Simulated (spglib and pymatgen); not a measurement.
# Y$_{2}$InGe$_{2}$ structure problem

The cell below is in an arbitrary setting: basis, origin, orientation and order of atoms are not standard.

```xyz
10
Lattice="0.0000 0.0000 4.1641 -7.4341 7.4341 -4.1641 -7.4341 0.0000 4.1641" Properties=species:S:1:pos:R:3 pbc="T T T"
Ge   -11.4100     4.4909     2.3926
Ge   -13.2110     6.2919     2.3926
Ge    -7.6929     2.5748     2.3926
Ge    -2.0598     0.7738     2.3926
In    -4.8763     1.6743     2.3926
In    -8.5934     5.3914     2.3926
Y     -9.9251     3.0061     4.4746
Y     -6.2081     4.0596     0.3106
Y    -10.9787     6.7231     0.3106
Y     -7.2616     0.3426     4.4746
```

**Question.** Find the space group, the conventional cell and the occupied Wyckoff positions.

**Answer.** Tetragonal, point group 4/mmm, Pearson symbol tP10; the primitive cell holds 10 atoms. Sites, in one of the equivalent choices of origin:

Space group P4/mbm (No. 127); a = b = 7.434 Å, c = 4.164 Å, α = β = γ = 90.00°

```
atom  site  symmetry       x       y       z
----  ----  --------  ------  ------  ------
Y       4h      m.2m  0.3209  0.1791  0.5000
In      2a     4/m..  0.0000  0.0000  0.0000
Ge      4g      m.2m  0.1211  0.3789  0.0000
```

The structure is the DFT-relaxed one (GGA, GGA+U or r2SCAN) of Materials Project entry mp-1206898. Worked out with spglib and pymatgen to 0.01 Å.
